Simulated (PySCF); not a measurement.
Gas-phase reaction: 5 CH2FCF3 + C2H4 → 4 C2HF5 + C4H10 (isobutane)

Computed with PySCF (xtb for GFN2) and rigid-rotor harmonic-oscillator thermochemistry at 1 bar. † marks an energy on the PBE0/def2-TZVP geometry and frequencies; other levels use their own. All species are closed-shell singlets. B3LYP is the form with VWN-RPA correlation.

```json
[
 {"level": "B3LYP/def2-TZVP†", "ΔH°(298 K), kJ": "…"},
 {"level": "BLYP/def2-TZVP†", "ΔH°(298 K), kJ": "-56"},
 {"level": "GFN2-xTB", "ΔH°(298 K), kJ": "-47"},
 {"level": "PBE/def2-TZVP†", "ΔH°(298 K), kJ": "…"},
 {"level": "PBE0/def2-SVP†", "ΔH°(298 K), kJ": "-138"},
 {"level": "PBE0/def2-TZVP", "ΔH°(298 K), kJ": "…"},
 {"level": "r2SCAN/def2-TZVP†", "ΔH°(298 K), kJ": "-113"}
]
```

Fill in the missing entries.


- B3LYP/def2-TZVP†, ΔH°(298 K), kJ: -70
- PBE/def2-TZVP†, ΔH°(298 K), kJ: -101
- PBE0/def2-TZVP, ΔH°(298 K), kJ: -109
